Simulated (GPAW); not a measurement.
# Foreign atoms in a K chain: which ones block the current?

One atom thick, a chain of K offers 1 channel a spin at the Fermi level. How much of the current survives when a foreign atom sits in the chain or at its side?

Set-up. GPAW 26.7.0 in a basis of numerical atomic orbitals with PAW setups; lead and junction are solved self-consistently in repeated cells 9 Å or more across, their Hamiltonian and overlap matrices go into Green's functions with semi-infinite leads (ASE), and T is the Landauer transmission at zero bias, at the junction cell's Fermi level, for one spin or as the mean of both where a run is spin-polarised. Basis dzp and PBE unless a column says otherwise. The structures were built from estimated bond lengths and not relaxed.

The runs side by side:

| atom | place | T, dzp | T, minimal basis |
| --- | --- | --- | --- |
| Li | two in line | 0.997 | 0.997 |
| Pt | two in line | 0.985 | 0.881 |
| Ag | two in line | 0.971 | 0.988 |
| Li | beside one bond | 0.831 | 0.737 |
| Ti | beside one bond | 0.722 | 0.879 |
| Ag | in line, replacing one chain atom | 0.377 | 0.437 |
| Ti | two in line | 0.369 | 0.0256 |
| Se | on top of one chain atom | 0.317 | 0.329 |
| Cl | beside one bond | 0.206 | 0.175 |
| Pt | beside one bond | 0.108 | 0.12 |
| Si | beside one bond | 0.0993 | 0.0165 |
| H | on top of one chain atom | 0.00791 | 0.00513 |

**Answer.** T at the Fermi level runs from 0.997 (Li ×2 in line) down to 0.00791 (H on top), against 1 open channel a spin in the clean chain. The minimal basis misses the dzp value by a median factor of 1.14 and by 14.4 at worst, to be set beside the factor of 126 between the ends of the table.

Caveats: An evenly spaced straight chain is an idealisation of an electrode: free chains dimerise or zigzag, and their density of states has sharper edges than a bulk metal's. Once the lead is aligned to the junction's end layer, its own Fermi level lies within 0.01 eV of the zero used here in the dzp runs. No run was spin-polarised, so magnetic states weren't tested. Spin-orbit coupling is left out, which matters for the heavier atoms here. Element, place and number of foreign atoms change together from row to row, so the order can't be credited to the element alone. T at one energy can sit on the flank of a resonance and move with small shifts of the Fermi level. Junctions whose dzp lead is shut at the Fermi level or whose end layer misses the lead by over 0.25 eV were left out, as were H in line (its neighbours overlap directly) and, where atoms were relaxed, moves over 0.6 Å, which change the site.

Measured cost of this study's runs, whether or not they are used above (GPAW, transmission, PBE, LCAO, k-mesh 1×1×2, basis dzp; sz(dzp), transverse mesh 1×1), on shared hosts:

| formula | atoms | hardware | runs | wall time |
| --- | --- | --- | --- | --- |
| K5Li | 12 | 2 threads of Arm Neoverse V2 | 2 | 39 to 63 s each |
| K5Pt | 12 | 1 thread of Arm Neoverse V2 | 2 | 60 s to 1.8 min each |
| K5Ag | 12 | 1 thread of Arm Neoverse V2 | 2 | 51 to 91 s each |
| K10Li | 11 | 1 thread of Arm Neoverse V2 | 2 | 38 to 67 s each |
| K10Ti | 11 | 1 thread of Arm Neoverse V1 | 2 | 93 s to 2.8 min each |
| K10Ag | 11 | 1 thread of Arm Neoverse V2 | 2 | 43 to 76 s each |
| K5Ti | 12 | 1 thread of Arm Neoverse V2 | 2 | 57 to 91 s each |
| K11Se | 12 | 2 threads of Arm Neoverse V2 | 2 | 55 to 95 s each |
| K10Cl | 11 | 1 thread of Arm Neoverse V2 | 2 | 36 to 71 s each |
| K10Pt | 11 | 1 thread of Arm Neoverse N1 | 2 | 2.1 to 4.1 min each |
| K10Si | 11 | 1 thread of Arm Neoverse N1 | 2 | 91 s to 2.7 min each |
| K11H | 12 | 1 thread of Arm Neoverse V2 | 2 | 61 to 92 s each |
